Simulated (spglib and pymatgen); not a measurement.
# BeSnP2 in I-42d

```cif
data_Be4P8Sn4
_chemical_formula_sum 'Be4 Sn4 P8'
_space_group_name_H-M_alt 'I-42d'
_space_group_IT_number 122
_space_group_name_Hall 'I -4 2bw'
_cell_length_a 5.44233
_cell_length_b 5.44233
_cell_length_c 10.87758
_cell_angle_alpha 90.000
_cell_angle_beta 90.000
_cell_angle_gamma 90.000
loop_
_atom_site_label
_atom_site_type_symbol
_atom_site_symmetry_multiplicity
_atom_site_Wyckoff_symbol
_atom_site_fract_x
_atom_site_fract_y
_atom_site_fract_z
_atom_site_occupancy
Be1 Be 4 b 0.00000 0.00000 0.50000 1
Sn1 Sn 4 a 0.00000 0.00000 0.00000 1
P1 P 8 d 0.25000 0.19576 0.37500 1
```

Task: Describe the stacking of atomic layers parallel to (100) and the surface mesh of an ideal cut.

Result: Surface mesh 5.442 Å × 10.878 Å, angle 90.0°, area 59.20 Å². The stacking repeats (up to a lateral shift) every 2.721 Å. Layers (atoms within 0.1 Å grouped), per mesh:

| layer | height (Å) | atoms | gap to next (Å) |
|---|---|---|---|
| 1 | 0.00 | Be2 Sn2 | 1.07 |
| 2 | 1.07 | P | 0.30 |
| 3 | 1.36 | P2 | 0.30 |
| 4 | 1.66 | P | 1.07 |

Structure: Materials Project mp-1009086, relaxed with DFT. (spglib and pymatgen; tolerance 0.01 Å.)
